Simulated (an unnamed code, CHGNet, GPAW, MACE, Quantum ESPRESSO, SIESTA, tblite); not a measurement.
# Which run comes nearest? RbB5H5 (P2_1/c) (88 atoms)

The cell holds 88 atoms: 8 Rb, 40 B and 40 H. Cell: a = 7.042 Å, b = 11.369 Å, c = 14.504 Å, α = 90.0°, β = 114.8°, γ = 90.0°. It derives from RbB5H5 (P2_1/c), repeated 1×1×1. RbB5H5, space group P2_1/c, structure from the Crystallography Open Database, 1 x 1 x 1 conventional cells; every coordinate displaced by a Gaussian of 0.02 Å; bonds to H set to neutron lengths (C-H 1.089, N-H 1.015, O-H 0.983, B-H 1.19 Å) where the listed ones are shorter. Then every atom was moved at random, 0.03 Å r.m.s. a Cartesian component (hydrogen 0.6 of that).

Geometry: as in the input.

The reference, a calculation:

* method: Kohn-Sham DFT, PBE, PAW, plane waves (unnamed code); cutoff 420 eV, Γ point, fermi-dirac smearing of 0.05 eV; PAW set soft_2
* r.m.s. force component: 2.037 eV/Å
* longest force: 13.65 eV/Å
* pressure: 2.287 GPa
* gap (highest filled to lowest empty level): 3.174 eV
* SCF cycles: 9
* time: 14 s on 4 threads of Arm Neoverse N1, shared host
* CPU time: 52 s

**Question.** The same geometry is run in other programs. How far does each lie from the reference?
- tblite GFN1-xTB (tblite 0.8.0; 1 thread)
- QE PBE, sg15-1.2, 60/240 Ry (Quantum ESPRESSO 7.5; 2 MPI ranks)
- GPAW PBE, LCAO szp(dzp), h 0.2 Å (GPAW 26.7.0; 1 thread)
- CHGNet r2SCAN potential (CHGNet r2SCAN; 1 thread)
- SIESTA PBE, SZ, shift 0.01 Ry, mesh 300 Ry (SIESTA 5.4.2; 1 thread)
- SIESTA PBE, DZP, shift 0.01 Ry, mesh 100 Ry (SIESTA 5.4.2; 1 thread)
- QE PBE, gbrv-1.5, 40/200 Ry (Quantum ESPRESSO 7.5; 2 MPI ranks)
- GPAW PBE, LCAO dzp, h 0.2 Å (GPAW 26.7.0; 1 thread)
- SIESTA PBE, DZ, shift 0.01 Ry, mesh 300 Ry (SIESTA 5.4.2; 1 thread)
- QE PBE, sssp-1.3.0-efficiency, 45/360 Ry (Quantum ESPRESSO 7.5; 2 MPI ranks)

Differences are against the plane-wave reference, forces as r.m.s. over components; share is that over the reference's r.m.s. force, slope the least-squares factor from reference forces to these. Total energies of different programs have different zeros and aren't compared.

```tsv
run	Δ force, r.m.s. (meV/Å)	share (%)	slope	Δ pressure (GPa)	Δ gap (eV)	cores	CPU time	memory (GiB)
reference	-	-	-	-	-	4	52 s	1.0
tblite GFN1-xTB	636	31.2	0.840	-1.27	-	1	-	-
QE PBE, sg15-1.2, 60/240 Ry (coarse)	55.4	2.72	0.985	-0.728	0.0198	2	-	-
GPAW PBE, LCAO szp(dzp), h 0.2 Å (coarse)	433	21.3	1.090	-	0.163	1	-	-
CHGNet r2SCAN potential	986	48.4	0.551	-2.57	-	1	-	-
SIESTA PBE, SZ, shift 0.01 Ry, mesh 300 Ry (coarse)	1065	52.3	1.200	13.1	0.267	1	-	-
SIESTA PBE, DZP, shift 0.01 Ry, mesh 100 Ry (coarse)	312	15.3	1.097	3.43	0.0631	1	-	-
QE PBE, gbrv-1.5, 40/200 Ry	20.1	0.986	0.997	-0.0603	0.0072	2	-	-
GPAW PBE, LCAO dzp, h 0.2 Å	234	11.5	1.072	-	0.0695	1	-	-
SIESTA PBE, DZ, shift 0.01 Ry, mesh 300 Ry (coarse)	349	17.2	1.132	3.26	0.347	1	-	-
QE PBE, sssp-1.3.0-efficiency, 45/360 Ry	13.2	0.650	0.997	-0.195	0.0069	2	-	-
```

Rows marked coarse were listed beforehand as settings not expected to be converged; some can still land near the reference.

CPU time is summed over cores on a shared host, where runs went side by side, so it is rough. Symmetry, cutoffs, thresholds, outputs and thread counts weren't matched or tuned between programs.

PBE on plane waves or a grid with other potentials, cutoffs or grids, coarse settings apart, differs from the reference by 0.65 % (QE PBE, sssp-1.3.0-efficiency, 45/360 Ry) to 0.99 % (QE PBE, gbrv-1.5, 40/200 Ry) of the r.m.s. force; this holds the reference's own error, so differences of a few per cent don't tell which side is nearer the exact PBE result (QE's 40 Ry are 544 eV, against the reference's 420 eV). The PBE run in local orbitals, coarse settings apart, differs by 12 % (GPAW PBE, LCAO dzp, h 0.2 Å); basis, grid and potentials can all enter. Tight binding differs by 31 % (tblite GFN1-xTB); it is another model, with fitted parameters of its own, and the xTB methods hold dispersion. Machine-learned potentials differ by 48 % (CHGNet r2SCAN potential); they were trained on other programs' data, some at another functional. The reference samples few k-points for this cell, and its sampling error, which other DFT runs on the same mesh share, can be part of so large a difference. Periodic xTB results under one method name differ between programs and library versions. Machine-learned potentials mimic data converged in k, so the reference's own k-point error enters their differences. The published positions, changed by the recipe (random displacements or longer bonds to H), lie far from the minimum at this level of theory. The electronic-structure runs sample only Γ, in a cell whose shortest periodic width is 6 Å.

[Logs are printed without paths, hosts, clocks, repeated set-up lines and the standing remarks that a program may print on its own settings, such as how far it seeks lower states.]

[Hosts, paths, dates, database ids (printed as entryN), source tags and the programs' standing remarks are cut or masked in the printed files.]
